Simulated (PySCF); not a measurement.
Method: TPSSh-D3(BJ)/def2-TZVPD // CAM-B3LYP-D3(BJ)/def2-TZVPD run with PySCF. Gas-phase values, no solvent. One relaxed conformer stands for a flexible species; it need not be the lowest. 

Reference species (SMILES): `N#C[SiH2][O-]` (charge -1, multiplicity 1).

```json
{
  "HOMO": "-1.45 eV"
}
```

Changed species: `CC(C)[SiH2][O-]` (C–C–Si–O torsion 62°) (X = isopropyl, proton removed; the reference has X = cyano, proton removed).

Problem. Predict the effect on the HOMO.

Solution. the HOMO rises by 0.78 eV, to -0.67 eV.
